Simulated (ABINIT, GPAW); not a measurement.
A GPAW input for a self-consistent single point of Y3GaC (P1, 5 atoms in the cell) (DFT PBEsol, plane waves, GPAW PAW datasets PBEsol (made by gpaw-setup)):

```python
from ase import Atoms
from ase.units import GPa
from gpaw import GPAW

atoms = Atoms(['Y', 'Y', 'Y', 'Ga', 'C'],
              cell=[[4.854290, 0.000000, 0.000000],
                    [0.000000, 4.854290, 0.000000],
                    [0.000000, 0.000000, 4.854290]],
              scaled_positions=[[0.502735, 0.004901, 0.497901],
                                [-0.012068, 0.486948, 0.482955],
                                [0.490180, 0.511189, -0.005683],
                                [0.007185, -0.011124, 0.010364],
                                [0.511968, 0.508086, 0.514463]],
              pbc=True)

calc = GPAW(mode={'name': 'pw', 'ecut': 950},
            xc='PBEsol',
            kpts={'size': (4, 4, 4), 'gamma': True},
            occupations={'name': 'fermi-dirac', 'width': 0.1},
            nbands=-13,
            convergence={'forces': 0.001},
            symmetry={'symmorphic': False, 'tolerance': 0.0005},
            maxiter=150)

atoms.calc = calc

energy = atoms.get_potential_energy()
print('Energy (eV):', round(energy, 6))
forces = atoms.get_forces()
print('Forces (eV/Ang):')
print(forces.round(5))
stress = atoms.get_stress()
print('Stress (GPa, Voigt):', (stress / GPa).round(4))
```

Q: Translate this input to ABINIT.

A: One input that does it (others would too):

```
# Y3GaC, PseudoDojo nc-sr-04 PBEsol standard
pp_dirpath "./"
pseudos "Y.upf, Ga.upf, C.upf"
acell 4.8542900000 4.8542900000 4.8542900000 Angstrom
rprim
         1.0000000000    0.0000000000    0.0000000000
         0.0000000000    1.0000000000    0.0000000000
         0.0000000000    0.0000000000    1.0000000000
natom 5
ntypat 3
znucl 39 31 6
typat 1 1 1 2 3
xcart
         2.4404214832    0.0237908753    2.4169558453
         4.7957084283    2.3637868069    2.3444036270
         2.3794758722    2.4814596508    4.8267030699
         0.0348780737    4.8002908780    0.0503098616
         2.4852411427    2.4663967889    2.4973525963
      Angstrom
ecut 41
occopt 3
tsmear 0.1 eV
nband 33
kptopt 1
ngkpt 4 4 4
nshiftk 1
shiftk 0 0 0
nstep 60
tolvrs 1.0e-11
prtwf 0
prtden 0
prtvol 1
enunit 2
```

Basis, cutoffs, solver keys and any potentials are the target program's own. This input uses DFT, PBEsol, plane waves, norm-conserving pseudopotentials (PseudoDojo nc-sr-04 PBEsol standard).

The starting cell comes from a database of computed structures (which also holds hypothetical and non-ambient phases and stackings), without a prior relaxation at this level. Its atoms were displaced at random from the sites of space group no. 221.
